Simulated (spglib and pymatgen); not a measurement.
## LuCoO₃ in Pnma

Space group Pnma (No. 62); a = 5.450 Å, b = 7.306 Å, c = 5.067 Å, α = β = γ = 90.00°

| atom | site | symmetry | x | y | z |
|---|---|---|---|---|---|
| Lu | 4c | .m. | 0.0800 | 0.2500 | 0.4759 |
| Co | 4a | -1 | 0.0000 | 0.0000 | 0.0000 |
| O | 8d | 1 | 0.3054 | 0.0561 | 0.1868 |
| O | 4c | .m. | 0.0373 | 0.7500 | 0.1148 |

### Question
Decompose the zone-centre vibrations into irreducible representations and say which are IR or Raman active.

### Answer
Point group mmm, 20 atoms in the primitive cell, 60 modes. Γ = 7Ag + 5B1g + 7B2g + 5B3g + 8Au + 10B1u + 8B2u + 10B3u. Acoustic: B1u + B2u + B3u. IR active: 9B1u + 7B2u + 9B3u. Raman active: 7Ag + 5B1g + 7B2g + 5B3g. Silent: 8Au. (Labels as in phonopy's character tables, standard setting.)

The structure is the DFT-relaxed one (GGA, GGA+U or r2SCAN) of Materials Project entry mp-550950. Worked out with spglib and pymatgen to 0.01 Å.
